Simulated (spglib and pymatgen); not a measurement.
A powder of LaNb2CuBrO7 is tetragonal.

Simulated powder pattern, Ag Kα, λ = 0.560885 Å (kinematic, ideal powder, no thermal factors, no anomalous dispersion; the 18 strongest lines at most, above 1 %, up to 2θ = 30°):

| 2θ (°) | I/Imax (%) |
|---|---|
| 2.72 | 46 |
| 5.44 | 17 |
| 8.17 | 21 |
| 9.80 | 100 |
| 10.90 | 14 |
| 11.53 | 87 |
| 11.55 | 48 |
| 12.76 | 19 |
| 15.89 | 41 |
| 16.34 | 55 |
| 16.38 | 20 |
| 19.09 | 34 |
| 20.05 | 23 |
| 20.08 | 27 |
| 23.19 | 18 |
| 23.21 | 27 |
| 25.97 | 23 |
| 28.24 | 14 |

Task: What lattice and cell parameters give these lines?

Result: Centring P, a = b = 3.9467 Å, c = 11.8150 Å, α = β = γ = 90.00°. Lines: 2.72° (001), 5.44° (002), 8.17° (003), 9.80° (102), 10.90° (004), 11.53° (110), 11.55° (103), 12.76° (112), 15.89° (114), 16.34° (200), 16.38° (006), 19.09° (212), 20.05° (213), 20.08° (116), 23.19° (220), 23.21° (206), 25.97° (310)+(303), 28.24° (314)+(305). The structure behind the pattern has space group P4/mmm (No. 123); the lines alone need not fix it.

Structure: Materials Project mp-624909, relaxed with DFT. Worked out with spglib and pymatgen to 0.01 Å.
